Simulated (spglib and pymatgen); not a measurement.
This cell was written in a non-standard basis with a shifted origin.

```cif
data_C3Fe15Ga2Sm2
_chemical_formula_sum 'C3 Fe15 Ga2 Sm2'
_space_group_name_H-M_alt 'P 1'
_space_group_IT_number 1
_cell_length_a 9.81197
_cell_length_b 10.94165
_cell_length_c 8.74761
_cell_angle_alpha 143.080
_cell_angle_beta 63.528
_cell_angle_gamma 143.587
loop_
_space_group_symop_operation_xyz
  'x, y, z'
loop_
_atom_site_label
_atom_site_type_symbol
_atom_site_fract_x
_atom_site_fract_y
_atom_site_fract_z
_atom_site_occupancy
C1 C 0.73947 0.48044 0.60827 1
C2 C 0.73947 0.48044 0.10827 1
C3 C 0.23947 0.48044 0.10827 1
Fe1 Fe 0.43701 0.33412 0.11809 1
Fe2 Fe 0.52458 0.05065 0.89338 1
Fe3 Fe 0.43701 0.33412 0.60827 1
Fe4 Fe 0.73947 0.98044 0.10827 1
Fe5 Fe 0.95437 0.91023 0.32317 1
Fe6 Fe 0.73947 0.98044 0.60827 1
Fe7 Fe 0.92719 0.31448 0.09845 1
Fe8 Fe 0.23947 0.48044 0.32317 1
Fe9 Fe 0.55175 0.64640 0.11809 1
Fe10 Fe 0.95437 0.91023 0.03806 1
Fe11 Fe 0.04193 0.62676 0.09845 1
Fe12 Fe 0.04193 0.62676 0.60827 1
Fe13 Fe 0.52458 0.05065 0.17848 1
Fe14 Fe 0.23947 0.98044 0.10827 1
Fe15 Fe 0.23947 0.48044 0.89338 1
Ga1 Ga 0.03467 0.37804 0.60827 1
Ga2 Ga 0.44427 0.58284 0.60827 1
Sm1 Sm 0.54267 0.13204 0.60827 1
Sm2 Sm 0.93627 0.82884 0.60827 1
```

### Question
What is the symmetry of this crystal? Give space group, standard cell and sites.

### Answer
Trigonal, point group -3m, Pearson symbol hR22; the primitive cell holds 22 atoms. Sites, in one of the equivalent choices of origin:

Space group R-3m, hexagonal axes (No. 166); a = 8.7476 Å, b = 8.7476 Å, c = 12.6186 Å, α = 90.00°, β = 90.00°, γ = 120.00°

| atom | site | symmetry | x | y | z |
|---|---|---|---|---|---|
| Sm | 6c | 3m | 0.0000 | 0.0000 | 0.3484 |
| Ga | 6c | 3m | 0.0000 | 0.0000 | 0.1024 |
| Fe | 9d | .2/m | 0.5000 | 0.5000 | 0.5000 |
| Fe | 18f | .2 | 0.0000 | 0.2851 | 0.0000 |
| Fe | 18h | .m | 0.5033 | 0.0065 | 0.1529 |
| C | 9e | .2/m | 0.0000 | 0.5000 | 0.0000 |

Structure: Materials Project mp-1191783, relaxed with DFT. Analysis: spglib and pymatgen, 0.01 Å.
